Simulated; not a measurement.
A self-consistent single point of a (001) slab of As (cut from a parent of space group no. 166; 6 atoms in the cell) with the unnamed code.

Level of theory: PBE (plane waves, PAW; the unnamed code).

```xyz
6
Lattice="3.7788 0.0000 0.0000 -1.8894 3.2725 0.0000 0.0000 0.0000 22.3479" Properties=species:S:1:pos:R:3 pbc="T T T"
As     0.0000     0.0000     8.2794
As     1.8894     1.0908     7.0000
As     1.8894     1.0908    11.8136
As     0.0000     2.1817    10.5342
As     0.0000     2.1817    15.3479
As     0.0000     0.0000    14.0685
```

Reference input (self-consistent single point, DFT, PBE, plane waves, default PAW files): basis.ecutwfc = 420 eV; kpoints.mp_grid.grid = 9 9 1; hamiltonian.xc = pbe; hamiltonian.pseudopotentials = {kind: paw} (the program's default PAW files); scf.occupations.method = fermi_dirac; scf.occupations.width = 0.1 eV. This run's input differs from it in these lines:

Input for the unnamed code:
```diff
@@ -16,3 +16,3 @@
   mp_grid:
-    grid: [9, 9, 1]
+    grid: [6, 6, 1]
 hamiltonian:
```

Log, with long lists cut:

```
SCF iter   1: F=—  HF=-29136.739520 eV  |F-HF|=—  |Δ(HF+E_count)|=         —  Δρ=1.17e-3  dr2=6.15e-3  ethr=1.77e-3  ⟨swp⟩=7.4  Hψ=1486  notcnv=0
all-band conjugate gradients solve this SCF's bands
preconditioner: auto → LDOS
SCF iter   2: F=—  HF=-29136.740553 eV  |F-HF|=—  |Δ(HF+E_count)|=   1.03e-3  Δρ=7.34e-4  dr2=3.38e-3  ethr=6.83e-6  ⟨swp⟩=2.3  Hψ=761  notcnv=0
SCF iter   3: F=—  HF=-29136.739376 eV  |F-HF|=—  |Δ(HF+E_count)|=   1.18e-3  Δρ=1.62e-4  dr2=2.33e-4  ethr=3.76e-6  ⟨swp⟩=2.0  Hψ=675  notcnv=0
SCF iter   4: F=—  HF=-29136.739388 eV  |F-HF|=—  |Δ(HF+E_count)|=   1.16e-5  Δρ=6.52e-5  dr2=9.50e-5  ethr=2.59e-7  ⟨swp⟩=2.4  Hψ=580  notcnv=0
SCF iter   5: F=—  HF=-29136.739394 eV  |F-HF|=—  |Δ(HF+E_count)|=   6.04e-6  Δρ=2.09e-5  dr2=5.02e-6  ethr=1.06e-7  ⟨swp⟩=2.0  Hψ=406  notcnv=0
SCF iter   6: F=—  HF=-29136.739394 eV  |F-HF|=—  |Δ(HF+E_count)|=   2.56e-7  Δρ=5.19e-6  dr2=4.61e-7  ethr=5.58e-9  ⟨swp⟩=2.6  Hψ=687  notcnv=0
SCF iter   7: F=-29136.739394 eV  HF=-29136.739394 eV  |F-HF|=4.73e-9  |Δ(HF+E_count)|=   3.45e-8  Δρ=1.47e-6  dr2=9.03e-9  ethr=1.11e-10  ⟨swp⟩=6.9  Hψ=1448  notcnv=0
SCF 1 converged in 7 iterations: F = -29136.739394 eV  dr2 = 9.03e-9
Free energy (F): -29136.739394 eV
Internal energy: -29136.707633 eV  (E = F + TS)
E sigma→0 (E₀):  -29136.723514 eV
Entropy (-TS):   -0.031761 eV (-5.294 meV/atom)
Fermi energy:    2.551659 eV
--- Forces (eV/Å), atoms counted from 1 ---
  atom   1  As     0.00000000    -0.00000000     0.22481452
  atom   2  As     0.00000000     0.00000000    -0.26374910
  atom   3  As     0.00000000    -0.00000000     0.13198083
  atom   4  As     0.00000000     0.00000000    -0.13198083
  atom   5  As     0.00000000    -0.00000000     0.26374910
  atom   6  As     0.00000000     0.00000000    -0.22481452
--- Stress (GPa, compression-positive) ---
       -0.110323       0.000000       0.000000
        0.000000      -0.110323      -0.000000
        0.000000      -0.000000       0.619855
  P = ⅓ Tr σ = 0.1331 GPa (1.331 kbar)
  The stress holds the Pulay correction. Without it, at fixed plane waves, as pw.x and ABINIT print it: P = 0.1224 GPa
```

The run converged in 7 iterations. Against the reference run the free energy goes down by 6.8 meV/atom and the largest force goes from 0.362 to 0.264 eV/Å.

The starting cell has typed, rounded lattice constants, without a prior relaxation at this level. The slab is cut from that crystal, and its faces are unrelaxed. Its lattice was rescaled by up to half a per cent. Spin polarisation is off, though cut faces can carry moments; the slab shows no gap.
